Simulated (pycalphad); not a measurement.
All values are pycalphad results on the COST 507 light-alloy database (1999) (1 atm), not direct measurements. The data set is of 1999 and partly superseded. Kinetics are ignored, which matters at the lower temperatures.

Question: How does the equilibrium phase assembly of Mg-2.63Al (at.%) change on cooling from 1050 K to 350 K?

Answer: 
```json
[
 {"T (K)": "908.0", "phases above": "LIQUID", "phases below": "HCP_A3 + LIQUID"},
 {"T (K)": "870.4", "phases above": "HCP_A3 + LIQUID", "phases below": "HCP_A3"},
 {"T (K)": "468.5", "phases above": "HCP_A3", "phases below": "ALMG_GAMMA + HCP_A3"}
]
```
Changes were sought between steps of 25 K, so a narrower field can be missed.

Database names, with the compositions (at.%) that they take in these runs: ALMG_GAMMA: Mg 59 Al 41. HCP_A3 is hcp.
